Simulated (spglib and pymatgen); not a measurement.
```cif
data_Ca4Mn2O12Re2
_chemical_formula_sum 'Ca4 Mn2 Re2 O12'
_space_group_name_H-M_alt 'P21/c'
_space_group_IT_number 14
_space_group_name_Hall '-P 2ybc'
_cell_length_a 5.42974
_cell_length_b 5.61003
_cell_length_c 9.39316
_cell_angle_alpha 90.000
_cell_angle_beta 124.687
_cell_angle_gamma 90.000
loop_
_atom_site_label
_atom_site_type_symbol
_atom_site_symmetry_multiplicity
_atom_site_Wyckoff_symbol
_atom_site_fract_x
_atom_site_fract_y
_atom_site_fract_z
_atom_site_occupancy
Ca1 Ca 4 e 0.73351 0.05725 0.24567 1
Mn1 Mn 2 d 0.50000 0.00000 0.50000 1
Re1 Re 2 a 0.00000 0.00000 0.00000 1
O1 O 4 e 0.22931 0.28205 0.05019 1
O2 O 4 e 0.34159 0.80675 0.04696 1
O3 O 4 e 0.15113 0.96896 0.24467 1
```

Problem. List the strongest reflections for Cu Kα radiation (λ = 1.54184 Å).

Solution. Simulated powder pattern, Cu Kα, λ = 1.54184 Å (kinematic, ideal powder, no thermal factors, no anomalous dispersion; the 30 strongest lines at most, above 1 %, up to 2θ = 90°):

| 2θ (°) | d (Å) | I/Imax (%) | hkl |
|---|---|---|---|
| 19.56 | 4.539 | 76 | (011) |
| 19.89 | 4.465 | 31 | (100) |
| 20.09 | 4.419 | 37 | (-1 0 2) |
| 22.79 | 3.901 | 99 | (-1 1 1) |
| 23.03 | 3.862 | 46 | (002) |
| 31.90 | 2.805 | 50 | (020) |
| 32.49 | 2.755 | 100 | (111) |
| 32.76 | 2.734 | 100 | (-1 1 3) |
| 33.00 | 2.715 | 49 | (-2 0 2) |
| 37.88 | 2.375 | 18 | (120) |
| 38.47 | 2.340 | 12 | (013) |
| 38.53 | 2.336 | 25 | (-2 1 1)+(102) |
| 38.88 | 2.317 | 14 | (-1 0 4) |
| 46.56 | 1.951 | 55 | (-2 2 2) |
| 47.06 | 1.931 | 30 | (004) |
| 51.70 | 1.768 | 19 | (-1 3 1) |
| 52.38 | 1.747 | 14 | (220) |
| 52.73 | 1.736 | 11 | (113) |
| 52.74 | 1.736 | 12 | (-2 2 4) |
| 53.08 | 1.725 | 12 | (-1 1 5) |
| 53.18 | 1.722 | 9.5 | (-3 1 3) |
| 57.23 | 1.610 | 18 | (131) |
| 57.40 | 1.605 | 17 | (-1 3 3) |
| 57.99 | 1.591 | 22 | (024) |
| 58.34 | 1.582 | 11 | (202) |
| 58.44 | 1.579 | 25 | (-3 1 1) |
| 58.94 | 1.567 | 23 | (-3 1 5) |
| 59.00 | 1.565 | 12 | (-2 0 6) |
| 68.05 | 1.378 | 15 | (222) |
| 68.66 | 1.367 | 14 | (-2 2 6) |

Structure: Materials Project mp-1106155, relaxed with DFT. By spglib and pymatgen, symprec 0.01 Å.
